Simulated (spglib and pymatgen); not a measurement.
## KGd(MoO$_{4}$)$_{2}$: one structure

Data:

```yaml
crystal:
  lattice:
    - [5.37130, 0.00000, 0.00000]
    - [-2.68475, 6.51201, 0.00000]
    - [-2.46865, -1.89721, 10.38856]
  atoms:
    - { symbol: K, position: [0.19010, 0.30470, 0.55690] }
    - { symbol: K, position: [0.80990, 0.69530, 0.44310] }
    - { symbol: Gd, position: [0.30650, 0.18500, 0.93820] }
    - { symbol: Gd, position: [0.69350, 0.81500, 0.06180] }
    - { symbol: Mo, position: [0.95660, 0.57140, 0.83030] }
    - { symbol: Mo, position: [0.04340, 0.42860, 0.16970] }
    - { symbol: Mo, position: [0.57530, 0.93920, 0.71730] }
    - { symbol: Mo, position: [0.42470, 0.06080, 0.28270] }
    - { symbol: O, position: [0.76410, 0.58650, 0.68100] }
    - { symbol: O, position: [0.23590, 0.41350, 0.31900] }
    - { symbol: O, position: [0.27350, 0.81270, 0.91550] }
    - { symbol: O, position: [0.72650, 0.18730, 0.08450] }
    - { symbol: O, position: [0.71270, 0.51640, 0.93170] }
    - { symbol: O, position: [0.28730, 0.48360, 0.06830] }
    - { symbol: O, position: [0.05690, 0.35830, 0.80830] }
    - { symbol: O, position: [0.94310, 0.64170, 0.19170] }
    - { symbol: O, position: [0.42560, 0.12480, 0.75050] }
    - { symbol: O, position: [0.57440, 0.87520, 0.24950] }
    - { symbol: O, position: [0.82590, 0.94130, 0.87160] }
    - { symbol: O, position: [0.17410, 0.05870, 0.12840] }
    - { symbol: O, position: [0.29100, 0.69530, 0.65390] }
    - { symbol: O, position: [0.70900, 0.30470, 0.34610] }
    - { symbol: O, position: [0.74750, 0.00050, 0.59700] }
    - { symbol: O, position: [0.25250, 0.99950, 0.40300] }
```

Q: Determine the space group and list the independent atoms.

A: Triclinic, point group -1, Pearson symbol aP24; the primitive cell holds 24 atoms. Sites, in one of the equivalent choices of origin:

Space group P-1 (No. 2); a = 5.3713 Å, b = 7.0437 Å, c = 10.8451 Å, α = 94.30°, β = 103.16°, γ = 112.41°

```
atom  site  symmetry       x       y       z
----  ----  --------  ------  ------  ------
K       2i         1  0.1901  0.3047  0.5569
Gd      2i         1  0.3065  0.1850  0.9382
Mo      2i         1  0.0434  0.4286  0.1697
Mo      2i         1  0.4247  0.0608  0.2827
O       2i         1  0.2359  0.4135  0.3190
O       2i         1  0.7265  0.1873  0.0845
O       2i         1  0.2873  0.4836  0.0683
O       2i         1  0.0569  0.3583  0.8083
O       2i         1  0.4256  0.1248  0.7505
O       2i         1  0.1741  0.0587  0.1284
O       2i         1  0.7090  0.3047  0.3461
O       2i         1  0.7475  0.0005  0.5970
```

The structure is the DFT-relaxed one (GGA, GGA+U or r2SCAN) of Materials Project entry mp-1190148. Analysis: spglib and pymatgen, 0.01 Å.
